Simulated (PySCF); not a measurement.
Gas-phase reaction: 2 (CH3)3SiH = 2 H3SiCCH + 6 H + C2H6

Energies from PySCF (xtb for GFN2), thermal terms from the rigid-rotor harmonic-oscillator model, ideal gas at 1 bar. † marks an energy on the PBE0/def2-TZVP geometry and frequencies; other levels use their own. MP2 freezes the core. 6-31G* has spherical d functions here. Open shells (unrestricted): H (multiplicity 2); the rest are closed-shell singlets. GFN2 has no spin-polarisation term. B3LYP is the form with VWN-RPA correlation. MP2 isn't extrapolated to the basis-set limit; its ΔH°(298 K) is 1843.4 kJ in def2-SVP and 1919.0 kJ in def2-TZVPP. The harmonic model lacks anharmonicity and excited electronic states, which grow with temperature; levels with a mode under 35 cm⁻¹ are left out. Internal rotation in (CH3)3SiH, C2H6 is treated as a harmonic vibration of one conformer, which makes the entropy rough.

| level | ΔE electronic, kJ | ΔH°(298 K), kJ | ΔS°(298 K), J/K | ΔG°(1600 K), kJ |
|---|---|---|---|---|
| B3LYP/6-31G* | 2152 | 1984 | 788 | 651 |
| GFN2-xTB | 2186 | 2012 | 778 | 685 |
| HF/6-31G* | 1797 | 1622 | 789 | 286 |
| MP2/def2-SVP† | 2008 | 1843 | 790 | 512 |
| PBE0/def2-SVP† | 2170 | 2005 | 790 | 673 |
| PBE0/def2-TZVP | 2161 | 1996 | 790 | 665 |
| r2SCAN/def2-TZVP† | 2174 | 2009 | 790 | 678 |
| LDA/def2-TZVP† | 2366 | 2201 | 790 | 870 |
| ωB97M-V/def2-TZVP† | 2173 | 2008 | 790 | 676 |
| ωB97X-V/def2-TZVP† | 2184 | 2019 | 790 | 688 |
ΔH° is lowest at HF/6-31G* and highest at LDA/def2-TZVP†. No reference value is set beside these.
